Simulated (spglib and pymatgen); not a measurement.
Here is the system:

```xyz
36
Lattice="7.5864 0.0000 0.0000 0.0000 7.7214 0.0000 0.0000 0.0000 10.8682" Properties=species:S:1:pos:R:3 pbc="T T T"
Cs     7.4612     1.9303     4.0701
Cs     0.1252     5.7910     6.7981
Cs     3.6680     1.9303     1.3640
Cs     3.9184     5.7910     9.5042
Fe     3.7932     0.0000     5.4341
Fe     3.7932     3.8607     5.4341
Fe     0.0000     3.8607     0.0000
Fe     0.0000     0.0000     0.0000
Ag     6.0426     1.9303     8.0772
Ag     1.5438     5.7910     2.7910
Ag     2.2494     1.9303     8.2251
Ag     5.3370     5.7910     2.6431
F      4.1854     1.9303     8.9576
F      3.4010     5.7910     1.9106
F      0.3922     1.9303     7.3447
F      7.1942     5.7910     3.5235
F      7.1464     1.9303     0.1815
F      0.4400     5.7910    10.6867
F      3.3532     1.9303     5.2526
F      4.2332     5.7910     5.6156
F      4.7779     0.0517     3.7452
F      2.8085     7.6696     7.1230
F      2.8085     3.9124     7.1230
F      4.7779     3.8090     3.7452
F      0.9847     3.8090     1.6889
F      6.6017     3.9124     9.1793
F      6.6017     7.6696     9.1793
F      0.9847     0.0517     1.6889
F      5.4569     0.3907     6.3633
F      2.1295     7.3307     4.5049
F      2.1295     4.2514     4.5049
F      5.4569     3.4700     6.3633
F      1.6637     3.4700     9.9390
F      5.9227     4.2514     0.9292
F      5.9227     7.3307     0.9292
F      1.6637     0.3907     9.9390
```

Problem. What is the symmetry of this crystal? Give space group, standard cell and sites.

Solution. Orthorhombic, point group mmm, Pearson symbol oP36; the primitive cell holds 36 atoms. Sites, in one of the equivalent choices of origin:

Space group Pnma (No. 62); a = 7.586 Å, b = 7.721 Å, c = 10.868 Å, α = β = γ = 90.00°

```tsv
atom	site	symmetry	x	y	z
Cs	4c	.m.	0.4835	0.2500	0.1255
Fe	4a	-1	0.0000	0.0000	0.0000
Ag	4c	.m.	0.2035	0.7500	0.2568
F	4c	.m.	0.0517	0.2500	0.6758
F	4c	.m.	0.4420	0.2500	0.4833
F	8d	1	0.1298	0.0067	0.1554
F	8d	1	0.2193	0.0506	0.9145
```

Coordinates from mp-1196464 of the Materials Project (computed, not measured). (spglib and pymatgen; tolerance 0.01 Å.)
